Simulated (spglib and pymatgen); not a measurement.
Space group I4/mcm (No. 140); a = b = 7.6978 Å, c = 7.8643 Å, α = β = γ = 90.00°

| atom | site | symmetry | x | y | z |
|---|---|---|---|---|---|
| Pr | 4a | 422 | 0.0000 | 0.0000 | 0.2500 |
| Ni | 16l | ..m | 0.1368 | 0.3632 | 0.1633 |
| Sn | 8h | m.2m | 0.3394 | 0.1606 | 0.0000 |

**Question.** List the strongest reflections for neutron radiation (λ = 1.5401 Å).

**Answer.** Simulated powder pattern, neutron, λ = 1.5401 Å (kinematic, ideal powder, no thermal factors, coherent scattering alone; the 30 strongest lines at most, above 1 %, up to 2θ = 90°):

```json
[
 {"2θ (°)": "16.27", "I/Imax (%)": "27", "hkl": "(110)"},
 {"2θ (°)": "22.59", "I/Imax (%)": "3.2", "hkl": "(002)"},
 {"2θ (°)": "23.08", "I/Imax (%)": "2.4", "hkl": "(200)"},
 {"2θ (°)": "28.27", "I/Imax (%)": "5.7", "hkl": "(211)"},
 {"2θ (°)": "32.52", "I/Imax (%)": "2.6", "hkl": "(202)"},
 {"2θ (°)": "36.88", "I/Imax (%)": "47", "hkl": "(310)"},
 {"2θ (°)": "43.34", "I/Imax (%)": "100", "hkl": "(213)"},
 {"2θ (°)": "43.68", "I/Imax (%)": "4.4", "hkl": "(312)"},
 {"2θ (°)": "43.89", "I/Imax (%)": "6.0", "hkl": "(321)"},
 {"2θ (°)": "47.17", "I/Imax (%)": "24", "hkl": "(400)"},
 {"2θ (°)": "49.22", "I/Imax (%)": "3.0", "hkl": "(114)"},
 {"2θ (°)": "50.23", "I/Imax (%)": "17", "hkl": "(330)"},
 {"2θ (°)": "53.15", "I/Imax (%)": "4.1", "hkl": "(420)"},
 {"2θ (°)": "55.44", "I/Imax (%)": "21", "hkl": "(323)"},
 {"2θ (°)": "60.84", "I/Imax (%)": "11", "hkl": "(413)"},
 {"2θ (°)": "61.34", "I/Imax (%)": "3.0", "hkl": "(510)"},
 {"2θ (°)": "66.24", "I/Imax (%)": "4.3", "hkl": "(512)"},
 {"2θ (°)": "68.10", "I/Imax (%)": "5.6", "hkl": "(404)"},
 {"2θ (°)": "68.93", "I/Imax (%)": "16", "hkl": "(440)"},
 {"2θ (°)": "71.96", "I/Imax (%)": "8.3", "hkl": "(006)"},
 {"2θ (°)": "73.57", "I/Imax (%)": "4.0", "hkl": "(442)"},
 {"2θ (°)": "73.77", "I/Imax (%)": "8.0", "hkl": "(600)"},
 {"2θ (°)": "74.36", "I/Imax (%)": "8.7", "hkl": "(116)"},
 {"2θ (°)": "75.70", "I/Imax (%)": "60", "hkl": "(523)"},
 {"2θ (°)": "76.10", "I/Imax (%)": "3.9", "hkl": "(611)"},
 {"2θ (°)": "76.72", "I/Imax (%)": "3.3", "hkl": "(206)"},
 {"2θ (°)": "83.71", "I/Imax (%)": "14", "hkl": "(316)"},
 {"2θ (°)": "85.01", "I/Imax (%)": "22", "hkl": "(613)"},
 {"2θ (°)": "89.27", "I/Imax (%)": "6.2", "hkl": "(534)"},
 {"2θ (°)": "89.61", "I/Imax (%)": "9.0", "hkl": "(543)"}
]
```

Coordinates from mp-1104946 of the Materials Project (computed, not measured). By spglib and pymatgen, symprec 0.01 Å.
